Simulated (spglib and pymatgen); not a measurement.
Ti3O in P312

Space group P312 (No. 149); a = b = 5.1353 Å, c = 14.2353 Å, α = β = 90.00°, γ = 120.00°

| atom | site | symmetry | x | y | z |
|---|---|---|---|---|---|
| Ti | 6l | 1 | 0.3387 | 0.0005 | 0.2555 |
| Ti | 6l | 1 | 0.6622 | 0.0001 | 0.0785 |
| Ti | 6l | 1 | 0.0053 | 0.3328 | 0.5885 |
| O | 2h | 3.. | 0.3333 | 0.6667 | 0.1668 |
| O | 2i | 3.. | 0.6667 | 0.3333 | 0.1669 |
| O | 1b | 3.2 | 0.0000 | 0.0000 | 0.5000 |
| O | 1d | 3.2 | 0.3333 | 0.6667 | 0.5000 |

In the conventional cell, repeated periodically, the O atom at (0.3333, 0.6667, 0.5000) of the first cell is removed; no atom relaxes.

Problem. Give the symmetry of the changed crystal and its independent sites.

Solution. Trigonal, point group 32 (order 6, from 6), Pearson symbol hP23. Geometry alone; nothing is said of energy. Sites in one of the equivalent settings:

Space group P312 (No. 149); a = 5.1353 Å, b = 5.1353 Å, c = 14.2353 Å, α = 90.00°, β = 90.00°, γ = 120.00°

| atom | site | symmetry | x | y | z |
|---|---|---|---|---|---|
| Ti | 6l | 1 | 0.3387 | 0.0005 | 0.2555 |
| Ti | 6l | 1 | 0.6622 | 0.0001 | 0.0785 |
| Ti | 6l | 1 | 0.0053 | 0.3328 | 0.5885 |
| O | 2h | 3.. | 0.3333 | 0.6667 | 0.1668 |
| O | 2i | 3.. | 0.6667 | 0.3333 | 0.1669 |
| O | 1b | 3.2 | 0.0000 | 0.0000 | 0.5000 |

The structure is the DFT-relaxed one (GGA, GGA+U or r2SCAN) of Materials Project entry mp-557812. (spglib and pymatgen; tolerance 0.01 Å.)
